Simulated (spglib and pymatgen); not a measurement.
## LuSc$_{3}$(MnSi)$_{4}$ in Pm

```cif
data_LuMn4Sc3Si4
_chemical_formula_sum 'Lu1 Sc3 Mn4 Si4'
_space_group_name_H-M_alt 'Pm'
_space_group_IT_number 6
_space_group_name_Hall 'P -2y'
_cell_length_a 6.61338
_cell_length_b 3.91041
_cell_length_c 7.45526
_cell_angle_alpha 90.000
_cell_angle_beta 90.693
_cell_angle_gamma 90.000
loop_
_atom_site_label
_atom_site_type_symbol
_atom_site_symmetry_multiplicity
_atom_site_Wyckoff_symbol
_atom_site_fract_x
_atom_site_fract_y
_atom_site_fract_z
_atom_site_occupancy
Lu1 Lu 1 a 0.52100 0.00000 0.81820 1
Sc1 Sc 1 a 0.02080 0.00000 0.67820 1
Sc2 Sc 1 b 0.48070 0.50000 0.18600 1
Sc3 Sc 1 b 0.98390 0.50000 0.31760 1
Mn1 Mn 1 a 0.64150 0.00000 0.44040 1
Mn2 Mn 1 a 0.13570 0.00000 0.05650 1
Mn3 Mn 1 b 0.35890 0.50000 0.55450 1
Mn4 Mn 1 b 0.85640 0.50000 0.94770 1
Si1 Si 1 a 0.77920 0.00000 0.13020 1
Si2 Si 1 a 0.28020 0.00000 0.37670 1
Si3 Si 1 b 0.21500 0.50000 0.88030 1
Si4 Si 1 b 0.72660 0.50000 0.61380 1
```

Question: Decompose the zone-centre vibrations into irreducible representations and say which are IR or Raman active.

Answer: Point group m, 12 atoms in the primitive cell, 36 modes. Γ = 24A' + 12A''. Acoustic: 2A' + A''. IR active: 22A' + 11A''. Raman active: 22A' + 11A''. Silent: none. (Labels as in phonopy's character tables, standard setting.)

Structure: Materials Project mp-1222360, relaxed with DFT. By spglib and pymatgen, symprec 0.01 Å.
